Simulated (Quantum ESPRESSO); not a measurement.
Field gradients of Tl3GaF6 from a PBE PAW density (pw.x of a modified build of Quantum ESPRESSO, JTH datasets) with the all-electron reconstruction of Petrilli and co-workers. The input of pw.x:

```
&CONTROL
  calculation = 'scf'
  prefix = 'x'
  pseudo_dir = './pseudo'
  outdir = './out'
  tprnfor = .true.
/
&SYSTEM
  ibrav = 0
  nat = 10
  ntyp = 3
  ecutwfc = 45
  ecutrho = 180
  occupations = 'fixed'
  nbnd = 51
/
&ELECTRONS
  conv_thr = 1e-11
/
ATOMIC_SPECIES
Tl 204.380 Tl.GGA_PBE-JTH.UPF
Ga 69.723 Ga.GGA_PBE-JTH.UPF
F 18.998 F.GGA_PBE-JTH.UPF
CELL_PARAMETERS angstrom
    0.000000000000     4.489745000000     4.489745000000
    4.489745000000     0.000000000000     4.489745000000
    4.489745000000     4.489745000000     0.000000000000
ATOMIC_POSITIONS crystal
Tl     0.250000000000     0.250000000000     0.250000000000
Tl     0.750000000000     0.750000000000     0.750000000000
Tl     0.500000000000     0.500000000000     0.500000000000
Ga    -0.000000000000     0.000000000000     0.000000000000
F      0.788500000000     0.211500000000     0.211500000000
F      0.211500000000     0.788500000000     0.788500000000
F      0.211500000000     0.788500000000     0.211500000000
F      0.788500000000     0.211500000000     0.788500000000
F      0.211500000000     0.211500000000     0.788500000000
F      0.788500000000     0.788500000000     0.211500000000
K_POINTS automatic
5 5 5 0 0 0
```
The cell comes from the Materials Project (a computed structure). It is Tl3GaF6 in Fm-3m; whether this form has been observed was not checked. Stability against distortions was not tested. Forces on the atoms reach 0.28 eV/Å at this level.

Vzz is the sum of three terms, each taken along its main axis: the smooth valence density, the ions (nucleus and frozen core) with the augmentation charges of all other spheres, and the all-electron minus smooth density in the atom's own sphere. The split hangs on the datasets.  Cores are frozen. Against all-electron runs on small test molecules, this scheme's |Vzz| missed by −6 to +4 % (−29 % in KF) on F.

```json
[
 {"site": "F (atoms 5, 6, 7, 8, 9, 10)", "smooth valence density": "-0.159", "ions and other spheres": "0.314", "own sphere": "…", "Vzz (a.u.)": "…"}
]
```

Q: Fill in the missing entries.

A: 
- F (atoms 5, 6, 7, 8, 9, 10), own sphere: 0.693
- F (atoms 5, 6, 7, 8, 9, 10), Vzz (a.u.): 0.847
